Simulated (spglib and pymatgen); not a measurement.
# Er3GaCoS7 in P6₃

```cif
data_Co2Er6Ga2S14
_chemical_formula_sum 'Er6 Ga2 Co2 S14'
_space_group_name_H-M_alt 'P63'
_space_group_IT_number 173
_space_group_name_Hall 'P 6c'
_cell_length_a 9.47828
_cell_length_b 9.47828
_cell_length_c 6.12143
_cell_angle_alpha 90.000
_cell_angle_beta 90.000
_cell_angle_gamma 120.000
loop_
_atom_site_label
_atom_site_type_symbol
_atom_site_symmetry_multiplicity
_atom_site_Wyckoff_symbol
_atom_site_fract_x
_atom_site_fract_y
_atom_site_fract_z
_atom_site_occupancy
Er1 Er 6 c 0.37348 0.21843 0.17754 1
Ga1 Ga 2 b 0.33333 0.66667 0.10562 1
Co1 Co 2 a 0.00000 0.00000 0.01100 1
S1 S 6 c 0.51826 0.08434 0.44549 1
S2 S 2 b 0.33333 0.66667 0.47379 1
S3 S 6 c 0.09735 0.22562 0.26812 1
```

Problem. Describe the stacking of atomic layers parallel to (001) and the surface mesh of an ideal cut.

Solution. Surface mesh 9.478 Å × 9.478 Å, angle 120.0°, area 77.80 Å². The stacking repeats (up to a lateral shift) every 6.121 Å. Layers (atoms within 0.1 Å grouped), per mesh:

| layer | height (Å) | atoms | gap to next (Å) |
|---|---|---|---|
| 1 | 0.00 | S3 | 0.17 |
| 2 | 0.17 | S | 0.23 |
| 3 | 0.40 | Co | 0.58 |
| 4 | 0.98 | Ga | 0.44 |
| 5 | 1.42 | Er3 | 0.55 |
| 6 | 1.97 | S3 | 1.09 |
| 7 | 3.06 | S3 | 0.17 |
| 8 | 3.23 | S | 0.23 |
| 9 | 3.46 | Co | 0.58 |
| 10 | 4.04 | Ga | 0.44 |
| 11 | 4.48 | Er3 | 0.55 |
| 12 | 5.04 | S3 | 1.09 |

Coordinates from mp-1191530 of the Materials Project (computed, not measured). Analysis: spglib and pymatgen, 0.01 Å.
